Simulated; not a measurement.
System: C$_{4}$H$_{11}$Si, net charge -1, singlet state. It need not be the lowest isomer of its formula. Whether it binds its extra electron was not tested at this geometry. 
Geometry from a B3LYP-D3(BJ)/def2-TZVP optimisation:
SMILES: [Si](C)([CH2-])(C)C
```xyz
16

C     -0.4731    -1.2485    -1.4078
Si    -0.0309    -0.1169    -0.1225
C      0.1050     1.6835    -0.7611
C     -1.3187    -0.0953     1.2948
C      1.6258    -0.2908     0.8742
H     -0.7976    -2.2577    -1.1506
H      0.0446    -1.2053    -2.3670
H      0.4380     2.3791     0.0173
H     -0.8588     2.0264    -1.1457
H      0.8250     1.7370    -1.5847
H     -2.2911     0.2369     0.9226
H     -1.4493    -1.1045     1.6996
H     -1.0192     0.5584     2.1217
H      1.6635    -1.2665     1.3705
H      2.4805    -0.2458     0.1907
H      1.7626     0.4852     1.6403
```
Charge -1, spin multiplicity 1.

Total electronic energies in hartree. Correlated levels leave the core frozen unless marked. No spin-orbit coupling. Non-relativistic unless marked X2C. CBS(X,Y): correlation extrapolated as X^-3; Hartree-Fock from the larger set. The bracket is a focal-point correction in the basis named.

```
level                                                                             program  energy (Eh)
-------------------------------------------------------------------------  --------------  -----------
HF/aug-cc-pV(Q+d)Z                                                                unnamed   -446.86834
HF/cc-pV(Q+d)Z                                                                    unnamed   -446.86582
PBE-D3(BJ)/def2-TZVPD                                                     unnamed + dftd3   -448.24241
revPBE-D4/def2-TZVPD                                                      unnamed + dftd4          ___
r2SCAN/def2-TZVPD                                                                 unnamed   -448.48546
r2SCAN-D3(BJ)/def2-TZVPD                                                  unnamed + dftd3   -448.48938
B3LYP/def2-TZVPD                                                                  unnamed   -448.64947
PBE0/def2-TZVPD                                                                   unnamed   -448.28896
r2SCANh-D4/def2-TZVPD                                                     unnamed + dftd4   -448.48259
r2SCAN0/def2-TZVPD                                                                unnamed   -448.46912
LC-wPBE/def2-TZVPD                                                                unnamed   -448.42684
wB97X-V/def2-TZVPD                                                                unnamed          ___
MP2/cc-pVTZ                                                                       unnamed   -447.70767
SCS-MP2/cc-pV(D+d)Z                                                               unnamed   -447.48087
SCS-MP2/cc-pV(T+d)Z                                                               unnamed   -447.72252
SCS-MP2/cc-pVTZ                                                                   unnamed   -447.71791
SCS-MP2/cc-pwCVTZ                                                                 unnamed   -447.73406
CCSD/cc-pV(D+d)Z                                                                  unnamed   -447.55107
CCSD/cc-pV(Q+d)Z                                                                  unnamed   -447.83425
CCSD(T)/cc-pV(D+d)Z                                                               unnamed   -447.57407
CCSD(T)/cc-pV(T+d)Z                                                               unnamed   -447.81013
X2C-CCSD(T)/cc-pVTZ-DK                                                            unnamed   -448.46573
RI-MP2/CBS(aug-cc-pV(T+d)Z,aug-cc-pV(Q+d)Z)+[CCSD(T)-MP2]/aug-cc-pV(T+d)Z         unnamed    -447.9272
```

Q: Some entries are withheld; supply them.

A: 
- revPBE-D4/def2-TZVPD, energy (Eh): -448.54459
- wB97X-V/def2-TZVPD, energy (Eh): -448.52283
